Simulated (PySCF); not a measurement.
Gas-phase reaction: 3 (CH₃)₂NH = 2 (CH₃)₃N + NH₃

Computed with PySCF and rigid-rotor harmonic-oscillator thermochemistry at 1 bar. † marks an energy on the PBE0/def2-TZVP geometry and frequencies; other levels use their own. CCSD(T) freezes the core. 6-31G* has spherical d functions here. All species are closed-shell singlets. B3LYP is the form with VWN-RPA correlation. CCSD(T) isn't extrapolated to the basis-set limit. The harmonic model lacks anharmonicity and excited electronic states, which grow with temperature; levels with a mode under 35 cm⁻¹ are left out. Internal rotation in (CH₃)₂NH, (CH₃)₃N is treated as a harmonic vibration of one conformer, which makes the entropy rough.

ΔH° and ΔS° at 298 K: B3LYP/6-31G* -25 kJ, -45 J/K; B3LYP/def2-TZVP† -29 kJ, -46 J/K; CCSD(T)/def2-SVP† -40 kJ, -46 J/K; HF/def2-TZVP† -24 kJ, -46 J/K.

Question: With the heat capacities included, give log10 K (1 bar) at 800, 1400, 1800, 2000, 2500 K from B3LYP/6-31G*, B3LYP/def2-TZVP†, CCSD(T)/def2-SVP†, HF/def2-TZVP†.

Answer: 
| T (K) | B3LYP/6-31G* | B3LYP/def2-TZVP† | CCSD(T)/def2-SVP† | HF/def2-TZVP† |
|---|---|---|---|---|
| 800 | -0.6 | -0.4 | 0.4 | -0.7 |
| 1400 | -1.2 | -1.1 | -0.7 | -1.3 |
| 1800 | -1.4 | -1.3 | -1.0 | -1.4 |
| 2000 | -1.4 | -1.4 | -1.1 | -1.5 |
| 2500 | -1.5 | -1.5 | -1.3 | -1.6 |
